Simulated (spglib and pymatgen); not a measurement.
Film: Ce2CuSi3, P-6m2 (No. 187), a = b = 4.0843 Å, c = 8.0625 Å, α = β = 90.00°, γ = 120.00°.

Substrate: Al2O3, R-3c, hexagonal axes (No. 167), a = b = 4.8050 Å, c = 13.1162 Å, α = β = 90.00°, γ = 120.00°; face (110).

Problem. Find a small coincidence cell for low-index faces of Ce2CuSi3 on Al2O3 (110), and its misfit.

Solution. This is not unique; one that fits is lattice matching after Zur and McGill, cells up to 250 Å², about 3 % in length and 1 % in angle, strain as put on the film; geometry alone, chemistry at the interface ignored.

```tsv
film face	film meshes	substrate meshes	area (Å²)	side 1 (Å)	side 2 (Å)	angle (°)	strain 1 (%)	strain 2 (%)
(001)	15	6	218.3	7.06	31.07	84.2	-0.1	+0.8
(100)	none	–	–	–	–	–	–	–
(110)	none	–	–	–	–	–	–	–
(101)	none	–	–	–	–	–	–	–
```

Al2O3: Structure: Materials Project mp-1143, relaxed with DFT.

Coordinates from mp-1226885 of the Materials Project (computed, not measured). Analysis: spglib and pymatgen, 0.01 Å.
